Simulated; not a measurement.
DFT, PBE, plane waves, the program's default PAW files: Al(111) slab of 12 layers, 1x1, atoms displaced (Al12), unrelaxed, 12 atoms. Basis and mesh were picked for this test and aren't claimed converged.

```
Quantity                                                  Result
------------------------------  --------------------------------
cell                            2.86, 2.86, 35.72 Å; 90, 90, 60°
distance to the nearest atom                      2.78 to 2.88 Å
task                                                single point
k mesh                                                   10×10×1
hamiltonian.xc                                               pbe
kind of files                                                paw
scf.occupations.method                                  gaussian
scf.occupations.width                                     0.1 eV
output.forces                                               true
binding of workers (--pin)                                   off
k-point pools (--kpoint-pools)                                 1
memory maximum (--max-ram)                                  8GiB
accuracy                                        medium (default)
basis.precision                                   auto (default)
basis.xc_grid                                        2 (default)
scf.eigensolver.kind                              auto (default)
scf.convergence.dr2_threshold                    1e-07 (default)
scf.lower_state_search                           light (default)
k-points after symmetry                                       52
bands at the start                                            30
electrons                                                     36
plane waves at Γ                                            4967
cutoff (eV)                                                  420
FFT grid                                               20×20×240
symmetry operations                                            1
```

Settings of this run: scf.mixing.algorithm = broyden, scf.mixing.preconditioner = none, scf.algorithm = auto; 4 threads.

| iteration | dr2 (eV) | Hψ |
|---|---|---|
| 1 | 3.35e-1 | 10271 |
| 2 | 6.98e2 | 3228 |
| 3 | 6.00e-1 | 3535 |
| 4 | 1.83e0 | 1840 |
| 5 | 1.36e-1 | 1321 |
| 6 | 5.31e-2 | 1376 |
| 7 | 8.95e-3 | 1337 |
| 8 | 2.60e-3 | 1448 |
| 9 | 1.01e-3 | 1530 |
| 10 | 1.91e-4 | 1537 |
| 11 | 1.08e-5 | 1603 |
| 12 | 4.02e-4 | 2472 |
| 13 | 1.54e-4 | 1657 |
| 14 | 1.92e-3 | 1626 |
| 15 | 1.30e-3 | 1537 |
| 16 | 8.86e-6 | 1586 |
| 17 | 2.87e-5 | 1510 |
| 18 | 1.39e-6 | 1450 |
| 19 | 3.60e-6 | 1686 |
| 20 | 1.21e-7 | 1635 |
| 21 | 3.22e-7 | 4534 |
| 22 | 2.75e-7 | 1711 |
| 23 | 1.76e-6 | 1366 |
| 24 | 5.62e-6 | 1544 |
| 25 | 2.15e-6 | 1336 |
| 26 | 7.31e-8 | 3984 |

It converged after 26 SCF iterations.

Problem. Which change of one setting makes this cycle converge in far fewer steps?

Solution. Several could match; the one computed here: scf.mixing.preconditioner = auto (default) (6 SCF iterations), all else kept. The other changes of this size gave: scf.mixing.preconditioner = kerker (15); scf.mixing.algorithm = auto (default) (24). In that run the program took: scf.mixing.preconditioner LDOS, scf.eigensolver.kind band_cg, --slots 4. The change moves the result by: energy under 0.001 meV/atom, forces (largest component) 0.11 meV/Å. Counts are of single runs.

Keys are those of the program.
